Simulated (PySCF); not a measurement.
Gas-phase reaction: 6 CH3SiH + C4H10 (n-butane) + C2H2 (acetylene) → 6 (CH3)2Si

Computed with PySCF (xtb for GFN2) and rigid-rotor harmonic-oscillator thermochemistry at 1 bar. S°(298 K) at PBE0/def2-TZVP differs from the NASA 1993 table for C4H10 (n-butane) (-9 J/mol/K); whether the harmonic model or the table's entry is off was not settled. † marks an energy on the PBE0/def2-TZVP geometry and frequencies; other levels use their own. MP2 freezes the core. 6-31G* has spherical d functions here. All species are closed-shell singlets. B3LYP is the form with VWN-RPA correlation. No R ln 2 is added for the mirror-image form of (CH3)2Si. CH3SiH, (CH3)2Si: computed as isolated molecules; such fragments, hydroxides, amides, oligomers or adducts are transient or little studied in the gas. MP2 isn't extrapolated to the basis-set limit; its ΔH°(298 K) is -439.4 kJ in def2-SVP and -497.7 kJ in def2-TZVPP. The harmonic model lacks anharmonicity and excited electronic states, which grow with temperature; levels with a mode under 35 cm⁻¹ are left out. Internal rotation in CH3SiH, C4H10 (n-butane), (CH3)2Si is treated as a harmonic vibration of one conformer, which makes the entropy rough.

ΔH° and ΔS° at 298 K: B3LYP/6-31G* -446 kJ, -260 J/K; GFN2-xTB -231 kJ, -219 J/K; M06-2X/def2-TZVP† -501 kJ, -285 J/K; MP2/def2-SVP† -439 kJ, -285 J/K; PBE/def2-SVP -490 kJ, -292 J/K; PBE0/def2-SVP† -501 kJ, -285 J/K.

With the heat capacities included, give log10 K (1 bar) at 500, 600, 1000, 1800, 2500 K from B3LYP/6-31G*, GFN2-xTB, M06-2X/def2-TZVP†, MP2/def2-SVP†, PBE/def2-SVP, PBE0/def2-SVP†.


```json
[
 {"T (K)": "500", "B3LYP/6-31G*": "33.2", "GFN2-xTB": "12.8", "M06-2X/def2-TZVP†": "37.6", "MP2/def2-SVP†": "31.1", "PBE/def2-SVP": "36.1", "PBE0/def2-SVP†": "37.6"},
 {"T (K)": "600", "B3LYP/6-31G*": "25.5", "GFN2-xTB": "8.8", "M06-2X/def2-TZVP†": "29.0", "MP2/def2-SVP†": "23.6", "PBE/def2-SVP": "27.6", "PBE0/def2-SVP†": "28.9"},
 {"T (K)": "1000", "B3LYP/6-31G*": "10.2", "GFN2-xTB": "0.9", "M06-2X/def2-TZVP†": "11.9", "MP2/def2-SVP†": "8.6", "PBE/def2-SVP": "10.9", "PBE0/def2-SVP†": "11.8"},
 {"T (K)": "1800", "B3LYP/6-31G*": "0.3", "GFN2-xTB": "-4.2", "M06-2X/def2-TZVP†": "0.7", "MP2/def2-SVP†": "-1.1", "PBE/def2-SVP": "0.1", "PBE0/def2-SVP†": "0.7"},
 {"T (K)": "2500", "B3LYP/6-31G*": "-3.1", "GFN2-xTB": "-5.9", "M06-2X/def2-TZVP†": "-3.1", "MP2/def2-SVP†": "-4.4", "PBE/def2-SVP": "-3.6", "PBE0/def2-SVP†": "-3.1"}
]
```
